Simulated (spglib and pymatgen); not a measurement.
Given:

```
CELL_PARAMETERS angstrom
      8.35001     0.00000     0.00000
     -4.17501     7.23132     0.00000
      0.00000     0.00000     6.24881
ATOMIC_POSITIONS crystal
  Y  0.66667 0.33333 0.50000
  Y  0.33333 0.66667 0.50000
  Y  0.33333 0.66667 0.00000
  Y  0.66667 0.33333 0.00000
  Y  0.74146 0.74146 0.25000
  Y  0.25854 0.25854 0.75000
  Y  0.00000 0.74146 0.75000
  Y  0.00000 0.25854 0.25000
  Y  0.25854 0.00000 0.25000
  Y  0.74146 0.00000 0.75000
  Ir 0.39098 0.39098 0.25000
  Ir 0.60902 0.60902 0.75000
  Ir 0.00000 0.39098 0.75000
  Ir 0.00000 0.60902 0.25000
  Ir 0.60902 0.00000 0.25000
  Ir 0.39098 0.00000 0.75000
```

**Question.** Reduce this cell to its standard setting and name the space group.

**Answer.** Hexagonal, point group 6/mmm, Pearson symbol hP16; the primitive cell holds 16 atoms. Sites, in one of the equivalent choices of origin:

Space group P6₃/mcm (No. 193); a = b = 8.350 Å, c = 6.249 Å, α = β = 90.00°, γ = 120.00°

| atom | site | symmetry | x | y | z |
|---|---|---|---|---|---|
| Y | 4d | 3.2 | 0.3333 | 0.6667 | 0.0000 |
| Y | 6g | m2m | 0.2585 | 0.2585 | 0.7500 |
| Ir | 6g | m2m | 0.3910 | 0.3910 | 0.2500 |

Coordinates from mp-1189119 of the Materials Project (computed, not measured). (spglib and pymatgen; tolerance 0.01 Å.)
